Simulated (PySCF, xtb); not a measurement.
C₄H₄BrF, SMILES CC(Br)=C=CF.

Harmonic wavenumbers (cm⁻¹) from GFN2-xTB (xtb) at its own minimum, in rising order: 85, 126, 155, 251, 266, 357, 382, 521, 580, 759, 898, 1025, 1055, 1072, 1202, 1391, 1420, 1451, 1465, 2054, 3008, 3022, 3043, 3046.

Problem. What does PBE-D3(BJ)/def2-SVP run with PySCF give at its own minimum? (Estimate from the structure and the level; the computed values follow.)

Solution. 91, 125, 182, 259, 277, 378, 418, 543, 621, 804, 885, 994, 1042, 1090, 1229, 1329, 1383, 1386, 1435, 2025, 2974, 3059, 3088, 3094. Paired by order, the mean absolute difference is 29 cm⁻¹ and the zero-point energies are 40.9 and 41.0 kcal/mol.
